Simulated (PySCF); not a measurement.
Gas-phase reaction: Se(CH₃)₂ + 2 C₅H₈ (cyclic) ⇌ H₂Se + 4 C₃H₅ (allyl)

Energies from PySCF, thermal terms from the rigid-rotor harmonic-oscillator model, ideal gas at 1 bar. S°(298 K) at PBE0/def2-TZVP differs from the NASA 1993 table for C₃H₅ (allyl) (-17 J/mol/K); whether the harmonic model or the table's entry is off was not settled. † marks an energy on the PBE0/def2-TZVP geometry and frequencies. Open shells (unrestricted): C₃H₅ (allyl) (multiplicity 2); the rest are closed-shell singlets. Se: all electrons, no relativistic terms. The harmonic model lacks anharmonicity and excited electronic states, which grow with temperature; levels with a mode under 35 cm⁻¹ are left out. Internal rotation in Se(CH₃)₂ is treated as a harmonic vibration of one conformer, which makes the entropy rough. Warning, spin contamination: C₃H₅ (allyl) (HF/def2-TZVP†).

```tsv
level	ΔE electronic, kJ	ΔH°(298 K), kJ	ΔS°(298 K), J/K	ΔG°(600 K), kJ
BLYP/def2-TZVP†	524	460	371	233
HF/def2-TZVP†	349	285	371	58
PBE/def2-TZVP†	647	582	371	356
PBE0/def2-SVP†	690	625	371	399
r2SCAN/def2-TZVP†	595	531	371	304
```
ΔH° is lowest at HF/def2-TZVP† and highest at PBE0/def2-SVP†. No reference value is set beside these.
